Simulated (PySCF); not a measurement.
Gas-phase reaction: 2 InCl3 + H2 ⇌ 2 InHCl2 + 2 Cl

Method: PySCF energies plus ideal-gas RRHO corrections (1 bar). † marks an energy on the PBE0/def2-TZVP geometry and frequencies. CCSD(T) freezes the core. Open shells (unrestricted): Cl (multiplicity 2, electronic degeneracy 6); the rest are closed-shell singlets. Spin-orbit splitting is ignored; it lowers the true energy and changes the entropy of Cl. B3LYP is the form with VWN-RPA correlation. In: scalar-relativistic def2 core potential, no spin-orbit coupling. InHCl2: computed as isolated molecules; such fragments, hydroxides, amides, oligomers or adducts are transient or little studied in the gas. CCSD(T) isn't extrapolated to the basis-set limit; its ΔH°(298 K) is 544.1 kJ in def2-SVP and 568.6 kJ in def2-TZVPP. The harmonic model lacks anharmonicity and excited electronic states, which grow with temperature; levels with a mode under 35 cm⁻¹ are left out. Soft modes under 120 cm⁻¹ make the harmonic entropy rough for InCl3, InHCl2.

ΔH° and ΔS° at 298 K: B3LYP/def2-TZVP† 556 kJ, 151 J/K; CCSD(T)/def2-SVP† 544 kJ, 151 J/K; CCSD(T)/def2-TZVPP† 569 kJ, 151 J/K; M06-2X/def2-TZVP† 610 kJ, 151 J/K.

Q: With the heat capacities included, give log10 K (1 bar) at 800, 1000, 1200, 1800, 2500 K from B3LYP/def2-TZVP†, CCSD(T)/def2-SVP†, CCSD(T)/def2-TZVPP†, M06-2X/def2-TZVP†.

A: 
```csv
T (K),B3LYP/def2-TZVP†,CCSD(T)/def2-SVP†,CCSD(T)/def2-TZVPP†,M06-2X/def2-TZVP†
800,-28.5,-27.7,-29.3,-32.1
1000,-21.3,-20.6,-21.9,-24.1
1200,-16.4,-15.9,-17.0,-18.8
1800,-8.4,-8.0,-8.7,-9.9
2500,-3.8,-3.5,-4.0,-4.9
```
